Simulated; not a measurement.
**Debugging a many-body input for SnGeH2 (chair-type functionalised monolayer)**

What is wrong with this input for SnGeH2 (chair-type functionalised monolayer)?

Program: an electronic-structure code. Level of theory: G0W0 on PBE, plane waves, PAW; PAW set soft_1. Results are calculated unless marked as measured.

## (1) Starting point

The cell holds 4 atoms: 1 Ge, 1 Sn and 2 H. Cell: a = 4.397 Å, b = 4.397 Å, c = 31.300 Å, α = 90.0°, β = 90.0°, γ = 120.0°. Vacuum lies along c.

The structure was relaxed with PBE. The runs that relaxed it are not among those shown. The default PAW set here is soft_1. Its files were made with PBE. The Coulomb interaction is cut off across the vacuum.

## (2) First try

input.yaml reads:

```yaml
crystal:
  lattice:
    - [4.397073052, 0.0, 0.0]
    - [-2.198536526, 3.8079769653, 0.0]
    - [0.0, 0.0, 31.3]
  atoms:
    - { symbol: Ge, position: [0.3333333333, 0.6666666667, 0.5153142298] }
    - { symbol: Sn, position: [0.6666666667, 0.3333333333, 0.4904890664] }
    - { symbol: H, position: [0.3333333333, 0.6666666667, 0.5649653993] }
    - { symbol: H, position: [0.6666666667, 0.3333333333, 0.4350346007] }
  periodic: [true, true, false]
kpoints:
  mp_grid: { grid: [3, 3, 1] }
hamiltonian:
  xc: pbe
  pseudopotentials: { kind: paw_fr, paw: { folder: soft_1 } }
scf:
  occupations: { method: fixed }
magnetization:
  noncollinear: true
  spin_orbit: true
gw:
  n_empty_bands: 553
  ecut_chi: 60
  qp_bands: [v2, c2]
  qp_kpoints: band_edges
  screening: { model: contour_deformation }
```

Launch:

```
$ dft run input.yaml --threads 8 --pin off --max-ram 17510MiB --backend cpu --events-out ev --progress --plain --runs-dir out
```

Numbers of over 12 decimals in the logs are rounded to 6 here.

The program printed:

```text
Error: gw: with magnetization.noncollinear: true — the χ₀/Σ pipeline is wired for the unpolarised channel only — spinor oscillator elements and the per-channel sum are not implemented; use an unpolarised deck
```

Run time: 0.03 s. Hardware: 8 threads of INTEL XEON PLATINUM 8581C at 2.10GHz (Emerald Rapids), shared host; peak memory 0.042 GiB.

**What went wrong?**

The run ended with an error.

The program's message: “Error: gw: with magnetization.noncollinear: true — the χ₀/Σ pipeline is wired for the unpolarised channel only — spinor oscillator elements and the per-channel sum are not implemented; use an unpolari …”

The fault: spin-orbit coupling. The physics allows it, but this program's G0W0 has no spinor form; spin-orbit coupling is taken from a separate density-functional step.

## (3) A better input

G0W0 replaces the xc potential by the self-energy, built once from these orbitals. Only a window of levels is corrected, while the sums run over the empty bands that the input names. This step takes PAW set soft_1 files.

Edit input.yaml of step 2 so:

```diff
@@ -15,11 +15,8 @@
   xc: pbe
-  pseudopotentials: { kind: paw_fr, paw: { folder: soft_1 } }
+  pseudopotentials: { kind: paw, paw: { folder: soft_1 } }
 scf:
   occupations: { method: fixed }
-magnetization:
-  noncollinear: true
-  spin_orbit: true
 gw:
-  n_empty_bands: 553
-  ecut_chi: 60
+  n_empty_bands: 472
+  ecut_chi: 54.0
   qp_bands: [v2, c2]
```

The program printed:

```text
[...]
Crystal: 4 atoms, lattice volume = 524.086 Å³
Basis set: ecut = 420 eV, 10383 PW (Γ)
Bands: 19, of which v1, the nominal top of the filled ones, is band 15 counted from 1 (14 counted from 0)
Symmetry: 6 space group operations
[...]
k-points: 3 of 9 (time reversal used)
[...]
SCF iter   1: F=—  HF=-10350.629030 eV  |F-HF|=—  |Δ(HF+E_count)|=         —  Δρ=2.00e-2  dr2=2.09e0  ethr=3.10e-3  ⟨swp⟩=6.0  Hψ=290  notcnv=0  defer=6
[...]
SCF iter   9: F=-10350.013486 eV  HF=-10350.013486 eV  |F-HF|=3.17e-8  |Δ(HF+E_count)|=   8.15e-8  Δρ=1.75e-6  dr2=1.50e-8  ethr=3.33e-10  ⟨swp⟩=13.0  Hψ=286  notcnv=0
SCF 1 converged in 9 iterations: F = -10350.013486 eV  dr2 = 1.50e-8
[...]
NSCF: frozen V_eff on 3 k-points
G₀W₀ screening: q 1/3
[... further progress lines ...]
[...]
SCF converged after 9 iterations
Free energy (F): -10350.013486 eV
[...]
conduction bottom: of the k-points left out ik 2 came nearest to being solved in a further pass, in band 16 (counted from 1, as in the quasiparticle table): it holds the edge there only if its correction is more favourable than any solved in that band by at least 3.392 eV; those differ by 0.188 eV
    ik  band        ε_KS         Σx   Σc(E_QP)       V_xc       Z   E_QP_lin       E_QP  E_QP is
     0    14     -4.8851   -15.0117     1.6295   -13.2510  0.6616    -5.0176    -5.0162  root
     0    15     -4.8851   -15.0117     1.6295   -13.2510  0.6616    -5.0176    -5.0162  root
     0    16     -4.3033    -9.4263    -3.6115   -13.3574  0.6676    -3.9742    -3.9837  root
     0    17     -1.1767    -3.9830    -3.0561    -7.1683  0.6852    -1.0457    -1.0475  root
     1    14     -7.3165   -15.5006     2.8722   -12.2339  0.6312    -7.7308    -7.7109  root
     1    15     -5.9586   -14.5133     1.8817   -12.4432  0.6515    -6.1500    -6.1469  root
     1    16     -3.0324    -7.2849    -3.7589   -11.1757  0.6680    -2.8991    -2.9005  root
     1    17     -0.9590    -5.0617    -3.6833    -8.8998  0.6624    -0.8020    -0.8042  root
[key lines of the parts left out:]
Fermi energy:    -4.885056 eV
```

Run time: 23 s. Hardware: 8 threads; peak memory 4.6 GiB; 2.6 min of CPU time.

In the SCF lines HF is the Harris–Foulkes energy and dr2 the Hartree energy of the density residual, in eV; the loop may stop once dr2 is under the threshold and the program's other checks hold. Hψ counts applications of the Hamiltonian.

Numbers from this step:

| Quantity | Value |
| --- | --- |
| bands summed | 487 |
| plane waves in the screening matrix | 499 |
| q-points in the mesh | 9 |
| G0W0 gap on the mesh | 1.032 eV |
| k of the valence top | 0, 0, 0 |
| k of the conduction bottom | 0, 0, 0 |
| starting gap on the mesh | 0.5817 eV |
| Z at the valence top | 0.6616 |
| Z at the conduction bottom | 0.6676 |
| least direct G0W0 gap on the computed points | 1.032 eV |

The gap on the mesh goes from 0.58 eV to 1.03 eV, a correction of +0.45 eV. Between the two edge states, bare exchange in place of the xc potential would open the gap by 5.69 eV, and correlation takes back 5.24 eV.

## (4) What came out

```
first try  : refused after 0.03 s
better run : G0W0 gap on the mesh 1.03 eV (3×3×1 mesh, 472 empty bands, screening to 54 eV, PAW set soft_1 files)
```

The second run differs in: start, files, empty bands and screening cutoff (eV). Bands and cutoff are finite, so the gap is not at the basis limit. The miss can reach some tenths of an eV and take either sign; the mesh is an error of its own. The mesh in the plane is coarse for a sheet; gap and any exciton binding can still move on denser ones. The many-body steps are scalar-relativistic: spin-orbit coupling is not in them.

[Paths, hosts, dates, memory and timing lines, banners, echoed tables and standing remarks are left out of the program output.]

[Logs are printed without paths, hosts, clocks, repeated set-up lines and the standing remarks that a program may print on its own settings, such as how far it seeks lower states.]

[Runs of the session that timed out or met a known fault of the program may be left out.]

[Cells called generated may have been cut or substituted from an entry of the Crystallography Open Database or the Materials Project.]

[Hosts, paths, dates, database ids (printed as entryN), source tags and the programs' standing remarks are cut or masked in the printed files.]
